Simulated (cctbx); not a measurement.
# A disordered crystal of nominal TaBiW

Cell a = 7.1520 Å, b = 4.0530 Å, c = 8.3200 Å, α = 90.00°, β = 90.00°, γ = 90.00°; space group Pnma (no. 62); nominal formula TaBiW.

Simulated single-crystal data (cctbx): Cu Kα, λ = 1.54184 Å, to d = 0.8 Å, 50 % of the full sphere, strongest reflection 70000 counts, noise from counting, a 4 % proportional error and a noise floor of 15 counts (s.d.); no absorption, and some extinction, which the refinements don't model.

With every site full:

```text
Rint 0.030, 272 unique reflections to 0.80 A
cycle     R1     wR2    GooF  max shift (A)
   1  0.1167  0.2530   8.568   0.00057
   2  0.0149  0.0343   1.163   0.00000
final R1 0.0149 wR2 0.0343 GooF 1.163  parameters 18  data/parameter 15.1
atom        x        y        z      Ueq    occ   su(xyz)  su(Uiso or U11)
Bi1    0.23259  0.75000  0.86571   0.0036  1.000  0.00005  0.0002
W1     0.85450  0.75000  0.93157   0.0061  1.000  0.00006  0.0003
Ta1    0.96990  0.75000  0.32163   0.0047  1.000  0.00007  0.0003
difference map: max 1.74 min -2.20 rms 0.48
Q1    0.1885  0.7500  0.3154    4    1.76  1.56 A from Ta1
Q2    0.0269  0.7500  0.7450    4    1.69  1.78 A from Bi1
Q3    0.0839  0.0122  0.9253    8    1.55  1.58 A from Bi1
Q4    0.2420  0.2500  0.5455    4    1.19  1.51 A from Bi1
Q5    0.1577  0.7500  0.6288    4    1.16  1.49 A from W1
Q6    0.0064  0.1171  0.0925    8    1.15  1.15 A from W1
```

With the occupancies of the suspect sites free, each still typed as its main element:

```text
Rint 0.030, 272 unique reflections to 0.80 A
cycle     R1     wR2    GooF  max shift (A)
   1  0.0613  0.1363   4.626   0.00012
   2  0.0133  0.0298   1.010   0.00001
final R1 0.0133 wR2 0.0298 GooF 1.010  parameters 19  data/parameter 14.3
atom        x        y        z      Ueq    occ   su(xyz)  su(Uiso or U11)
Bi1    0.23258  0.75000  0.86572   0.0040  1.000  0.00004  0.0002
W1     0.85449  0.75000  0.93157   0.0051  0.974  0.00006  0.0003
Ta1    0.96992  0.75000  0.32163   0.0051  1.000  0.00006  0.0002
su of occupancy W1: 0.003
difference map: max 1.77 min -1.47 rms 0.45
Q1    0.1894  0.7500  0.3163    4    1.79  1.57 A from Ta1
Q2    0.0257  0.7500  0.7439    4    1.65  1.79 A from Bi1
Q3    0.0855  0.0143  0.9305    8    1.49  1.55 A from W1
Q4    0.2407  0.2500  0.5466    4    1.16  1.52 A from Bi1
Q5    0.2182  0.0868  0.7961    8    1.13  1.49 A from Bi1
Q6    0.2000  0.9931  0.6578    8    1.10  1.61 A from Ta1
```

**Question.** What is the disorder?

X-rays count electrons. W1 refines to 0.974(0.003), or 72.1 electrons; the site truly holds 0.97 W, 71.8 electrons, which is 0.970 of W. A value under 1 can't tell vacancies from a lighter guest, and one over 1 needs a heavier guest; chemistry or a second radiation must settle which. Occupancy correlates with U and the scale, so the match is approximate.

Freeing them takes R1 from 0.0149 to 0.0133 and GooF from 1.16 to 1.01.

This is a model crystal, built by substitution and not relaxed, with assumed displacement parameters.

Measured cost of the runs behind these results (cctbx, TaBiW), all on 1 thread of Arm Neoverse N1, shared host:

| run | wall time |
| --- | --- |
| refinement (altered settings) | 0.5 s |
| refinement | 0.54 s |

[Middle refinement cycles are left out of these outputs.]

[Logs are printed without paths, hosts, clocks, repeated set-up lines and the standing remarks that a program may print on its own settings, such as how far it seeks lower states.]
